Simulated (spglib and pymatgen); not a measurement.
Space group Ama2 (No. 40); a = 11.290 Å, b = 8.225 Å, c = 12.141 Å, α = 90.00°, β = 90.00°, γ = 90.00°

```
atom  site  symmetry       x       y       z
----  ----  --------  ------  ------  ------
K       4a       ..2  0.0000  0.0000  0.4898
K       4b       m..  0.2500  0.0507  0.2766
K       4a       ..2  0.0000  0.0000  0.9604
K       4b       m..  0.2500  0.2411  0.9935
Ba      4b       m..  0.2500  0.0031  0.7371
Si      4b       m..  0.7500  0.2278  0.0356
Si      8c         1  0.5271  0.1970  0.2160
O       8c         1  0.0861  0.2255  0.8255
O       4a       ..2  0.0000  0.0000  0.2448
O       8c         1  0.6320  0.1927  0.1169
O       8c         1  0.0915  0.2788  0.1656
O       4b       m..  0.2500  0.0812  0.5020
O       4b       m..  0.2500  0.4059  0.4388
```

Problem. Which lines does a powder of this crystal give with Fe Kα radiation (λ = 1.93735 Å)?

Solution. Simulated powder pattern, Fe Kα, λ = 1.93735 Å (kinematic, ideal powder, no thermal factors, no anomalous dispersion; the 30 strongest lines at most, above 1 %, up to 2θ = 90°):

```csv
2θ (°),d (Å),I/Imax (%),hkl
16.36,6.809,16,(011)
18.36,6.071,17,(002)
19.76,5.645,10,(200)
25.76,4.346,38,(211)
33.06,3.405,8.2,(022)
33.89,3.324,4.2,(220)
36.99,3.054,24,(213)
37.22,3.035,24,(004)
38.81,2.916,100,(222)
40.14,2.823,25,(400)
42.47,2.674,8.5,(031)
42.49,2.673,7.5,(204)
46.74,2.442,12,(024)
47.26,2.417,4.5,(231)
49.16,2.329,5.4,(015)
49.20,2.327,13,(420)
52.95,2.173,7.4,(422)
53.48,2.153,7.3,(215)
55.89,2.067,25,(404)
56.21,2.056,9.7,(040)
59.86,1.941,5.1,(431)
63.49,1.841,4.4,(242)
68.17,1.728,8.1,(226)
69.36,1.702,5.2,(044)
71.30,1.662,5.3,(440)
72.05,1.647,11,(622)
73.17,1.625,5.9,(217)
78.67,1.528,5.4,(435)
82.36,1.471,6.9,(253)
83.29,1.458,8.3,(444)
```

Structure: Materials Project mp-558347, relaxed with DFT. Analysis: spglib and pymatgen, 0.01 Å.
